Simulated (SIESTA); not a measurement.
SIESTA 5.4.2, DFT, PBE, numerical atomic orbitals DZP, PseudoDojo PBE standard norm-conserving (rewritten from UPF to PSML): CdGeAs2, supercell, atoms displaced (from the phase in space group 122, mp-4953) (Ge2As4Cd2), 8 atoms. Basis and mesh were picked for this test and aren't claimed converged.

```json
{
 "cell": "7.07, 7.07, 7.07 Å; 130, 130, 73.5°",
 "distance_to_the_nearest_atom": "2.41 to 2.60 Å",
 "task": "scf",
 "k mesh": "4×4×4",
 "PAO.BasisSize": "DZP",
 "PAO.EnergyShift": "0.01 Ry",
 "MeshCutoff": "300 Ry",
 "ElectronicTemperature": "300 K",
 "MaxSCFIterations": "200",
 "SCF.DM.Tolerance": "0.0001",
 "Diag.ParallelOverK": "true",
 "SolutionMethod": "diagon (default)",
 "Diag.Algorithm": "Divide-and-Conquer (default)",
 "SCF.H.Tolerance": "0.001 eV (default)",
 "k-points": "44",
 "basis_orbitals": "146",
 "electrons": "128",
 "real_space_mesh": "72×72×54"
}
```

Settings of this run: SCF.Mixer.Method = linear, SCF.Mixer.Weight = 0.25, SCF.Mixer.History = 6, SCF.Mix = Hamiltonian; 2 ranks.

```
iteration   FreeEng (eV)     dDmax  dHmax (eV)
---------  -------------  --------  ----------
1          -25930.145151  1.324456   15.253550
2          -25937.528243  0.261893    4.244445
3          -25938.105747  0.080163    1.642614
4          -25938.202687  0.032222    0.748159
5          -25938.223674  0.014148    0.470982
6          -25938.229331  0.006917    0.306512
7          -25938.231209  0.004698    0.209643
8          -25938.231946  0.003248    0.149017
9          -25938.232269  0.002269    0.105814
10         -25938.232420  0.001594    0.075272
11         -25938.232494  0.001123    0.053708
12         -25938.232532  0.000794    0.038451
13         -25938.232550  0.000561    0.027620
14         -25938.232560  0.000398    0.019900
15         -25938.232565  0.000282    0.014377
16         -25938.232568  0.000200    0.010419
17         -25938.232569  0.000142    0.007566
18         -25938.232570  0.000101    0.005504
19         -25938.232571  0.000072    0.004010
20         -25938.232571  0.000051    0.002926
21         -25938.232571  0.000037    0.002138
22         -25938.232571  0.000026    0.001563
23         -25938.232571  0.000019    0.001144
24         -25938.232571  0.000013    0.000838
```

It converged after 24 SCF iterations.

### Question
Which change of one setting makes this cycle converge in far fewer steps?

### Answer
This is not unique; one that fits is SCF.Mixer.Method = Broyden (9 SCF iterations), all else kept. The first change moves the result by: energy equal as printed, forces (largest component) 0.17 meV/Å, pressure under 0.001 GPa. Counts are of single runs.
